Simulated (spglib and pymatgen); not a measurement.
**Cs$_{2}$TiP$_{4}$O$_{13}$ structure problem**

Given:

```
Cs2TiP4O13
1.0
    5.14414     0.00000     0.00000
    1.32706     7.86994     0.00000
    1.65162     1.32718    15.62944
Cs Ti P O
4 2 8 26
Cartesian
  6.09382   7.16675  15.44501
  2.02900   2.03036   0.18443
  2.64567   3.07671   8.28048
  5.47715   6.12040   7.34896
  2.80006   0.80717   4.07459
  5.32276   8.38994  11.55484
  5.38684   2.21495   5.50000
  2.73598   6.98217  10.12944
  4.29981   3.46593   3.04930
  3.82301   5.73118  12.58013
  2.98564   5.67750   4.48721
  5.13718   3.51961  11.14223
  1.57040   7.30964   2.54916
  6.55242   1.88748  13.08028
  4.33099   1.12664   5.21398
  3.79183   8.07047  10.41546
  5.16920   2.96803   6.75035
  2.95362   6.22908   8.87908
  5.31297   3.22012   4.23245
  2.80985   5.97699  11.39699
  1.63794   1.59563   5.41716
  6.48489   7.60148  10.21227
  3.78143   4.95006   3.30719
  4.34139   4.24705  12.32225
  4.93216   3.44180   1.72705
  3.19066   5.75532  13.90239
  3.10766   2.54207   3.25405
  5.01516   6.65504  12.37539
  3.83432   6.89898   4.82168
  4.28850   2.29813  10.80776
  1.68885   6.20340   3.74794
  6.43397   2.99372  11.88150
  2.65744   4.80020   5.61097
  5.46538   4.39691  10.01847
  1.85565   6.68426   1.24567
  6.26717   2.51286  14.38377
  5.29707   7.84797   2.70702
  2.82575   1.34915  12.92242
  1.26668   0.52693   2.94302
  6.85614   8.67019  12.68641
```

**Question.** Find the space group, the conventional cell and the occupied Wyckoff positions.

**Answer.** Triclinic, point group -1, Pearson symbol aP40; the primitive cell holds 40 atoms. Sites, in one of the equivalent choices of origin:

Space group P-1 (No. 2); a = 5.1441 Å, b = 7.9810 Å, c = 15.7724 Å, α = 84.24°, β = 83.99°, γ = 80.43°

```csv
atom,site,symmetry,x,y,z
Cs,2i,1,0.3246,0.2560,0.0118
Cs,2i,1,0.2664,0.3016,0.5298
Ti,2i,1,0.4455,0.0586,0.2607
P,2i,1,0.8769,0.2221,0.3519
P,2i,1,0.6681,0.4075,0.1951
P,2i,1,0.3146,0.6730,0.2871
P,2i,1,0.0204,0.9013,0.1631
O,2i,1,0.7124,0.0869,0.3336
O,2i,1,0.2123,0.6957,0.5681
O,2i,1,0.8521,0.3635,0.2708
O,2i,1,0.1699,0.1443,0.3466
O,2i,1,0.5141,0.5933,0.2116
O,2i,1,0.8153,0.4187,0.1105
O,2i,1,0.4630,0.2879,0.2082
O,2i,1,0.5664,0.1754,0.6915
O,2i,1,0.0584,0.7478,0.2398
O,2i,1,0.2596,0.5494,0.3590
O,2i,1,0.1195,0.8359,0.0797
O,2i,1,0.2756,0.0320,0.8268
O,2i,1,0.1767,0.0352,0.1883
```

Structure: Materials Project mp-1203715, relaxed with DFT. Analysis: spglib and pymatgen, 0.01 Å.
